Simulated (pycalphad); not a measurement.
Computed with pycalphad from the COST 507 light-alloy database (1999), at 1 atm. The database dates from 1999; later assessments differ in places, in temperatures and in the compounds included. Amounts are mole fractions of atoms.

Task: Give the equilibrium state of Fe-68.4Mn (at.%) at 1075 K.

Result: β-Mn, fraction 0.847, with 69.3 Mn at.%; fcc, fraction 0.153, with 63.3 Mn at.%.
